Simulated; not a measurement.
DFT, PBE, plane waves, the program's default PAW files: SnO, long cell, atoms displaced (from the phase in space group 129, mp-2097) (O10Sn10), 20 atoms. Basis and mesh were picked for this test and aren't claimed converged.

```json
{
 "cell": "3.81, 3.81, 24.43 Å; 90, 90, 90°",
 "distance_to_the_nearest_atom": "2.15 to 2.22 Å",
 "task": "single point",
 "k mesh": "6×6×1",
 "hamiltonian.xc": "pbe",
 "kind_of_files": "paw",
 "scf.occupations.method": "fermi_dirac",
 "scf.occupations.width": "0.05 eV",
 "output.forces": "true",
 "binding of workers (--pin)": "off",
 "k-point pools (--kpoint-pools)": "1",
 "memory maximum (--max-ram)": "8GiB",
 "accuracy": "medium (default)",
 "basis.precision": "auto (default)",
 "basis.xc_grid": "2 (default)",
 "scf.eigensolver.kind": "auto (default)",
 "scf.mixing.algorithm": "auto (default)",
 "scf.mixing.preconditioner": "auto (default)",
 "scf.convergence.dr2_threshold": "3.55384e-07 (default)",
 "scf.lower_state_search": "light (default)",
 "k-points after symmetry": "20",
 "bands_at_the_start": "120",
 "electrons": "200",
 "plane waves at Γ": "6961",
 "cutoff (eV)": "420",
 "FFT grid": "27×27×180",
 "symmetry_operations": "1"
}
```

One run each. The counts of a restarted run leave out the earlier run.

All on 4 threads. Base settings, kept where nothing else is said: earlier_run = none (default) (scf.initial_density.chi_scale, scf.initial_density.normalization, checkpoint.read, checkpoint.density_extrapolation, kpoints.initial_grid not set). The settings tried:
- checkpoint.read = first.ck, earlier_run = first_atom_moved_ang=0.1 orbitals_saved=false, checkpoint.density_extrapolation = none
- checkpoint.read = first.ck, earlier_run = first_atom_moved_ang=0.03 orbitals_saved=true, checkpoint.density_extrapolation = none
- checkpoint.read = first.ck, earlier_run = first_atom_moved_ang=0 orbitals_saved=false hamiltonian.xc=lda
- scf.initial_density.chi_scale = 0.1
- checkpoint.read = first.ck, earlier_run = first_atom_moved_ang=0 orbitals_saved=true scf.convergence.dr2_threshold=0.001
- checkpoint.read = first.ck, earlier_run = first_atom_moved_ang=0 orbitals_saved=false scf.convergence.dr2_threshold=0.001
- checkpoint.read = first.ck, earlier_run = first_atom_moved_ang=0.1 orbitals_saved=false, checkpoint.density_extrapolation = follow_atoms
- kpoints.initial_grid = auto
- scf.initial_density.chi_scale = 0, scf.initial_density.normalization = cell
- checkpoint.read = first.ck, earlier_run = first_atom_moved_ang=0.3 orbitals_saved=false
- checkpoint.read = first.ck, earlier_run = first_atom_moved_ang=0.03 orbitals_saved=false
- the base settings
- checkpoint.read = first.ck, earlier_run = first_atom_moved_ang=0 orbitals_saved=false kpoints.mp_grid.grid=3×3×1
- checkpoint.read = first.ck, earlier_run = first_atom_moved_ang=0.1 orbitals_saved=false

Question: Which settings need the fewest SCF iterations (all cycles of the run, searches included), which the most, and do any fail to converge?

Answer: Fewest SCF iterations (all cycles of the run, searches included), with those close behind: checkpoint.read = first.ck, earlier_run = first_atom_moved_ang=0 orbitals_saved=true scf.convergence.dr2_threshold=0.001 (3); checkpoint.read = first.ck, earlier_run = first_atom_moved_ang=0 orbitals_saved=false scf.convergence.dr2_threshold=0.001 (4); checkpoint.read = first.ck, earlier_run = first_atom_moved_ang=0.03 orbitals_saved=false (6). Most among those that reach the base run's result: kpoints.initial_grid = auto (15). All converged.

| setting | SCF iterations (all cycles of the run, searches included) | applications of H to a band | end |
|---|---|---|---|
| checkpoint.read = first.ck, earlier_run = first_atom_moved_ang=0 orbitals_saved=true scf.convergence.dr2_threshold=0.001 | 3 | 23054 | converged |
| checkpoint.read = first.ck, earlier_run = first_atom_moved_ang=0 orbitals_saved=false scf.convergence.dr2_threshold=0.001 | 4 | 33745 | converged |
| checkpoint.read = first.ck, earlier_run = first_atom_moved_ang=0.03 orbitals_saved=false | 6 | 41146 | converged |
| the base settings | 7 | 37653 | converged |
| checkpoint.read = first.ck, earlier_run = first_atom_moved_ang=0.1 orbitals_saved=false | 7 | 44177 | converged |
| checkpoint.read = first.ck, earlier_run = first_atom_moved_ang=0.1 orbitals_saved=false, checkpoint.density_extrapolation = follow_atoms | 7 | 44177 | converged |
| checkpoint.read = first.ck, earlier_run = first_atom_moved_ang=0 orbitals_saved=false kpoints.mp_grid.grid=3×3×1 | 7 | 42190 | converged |
| scf.initial_density.chi_scale = 0.1 | 9 | 47077 | converged |
| scf.initial_density.chi_scale = 0, scf.initial_density.normalization = cell | 9 | 41250 | converged |
| checkpoint.read = first.ck, earlier_run = first_atom_moved_ang=0.3 orbitals_saved=false | 9 | 53286 | converged |
| checkpoint.read = first.ck, earlier_run = first_atom_moved_ang=0 orbitals_saved=false hamiltonian.xc=lda | 9 | 49081 | converged |
| checkpoint.read = first.ck, earlier_run = first_atom_moved_ang=0.03 orbitals_saved=true, checkpoint.density_extrapolation = none | 10 | 56750 | converged |
| checkpoint.read = first.ck, earlier_run = first_atom_moved_ang=0.1 orbitals_saved=false, checkpoint.density_extrapolation = none | 11 | 52816 | converged |
| kpoints.initial_grid = auto | 15 | 48202 | converged |

Keys are those of the program.
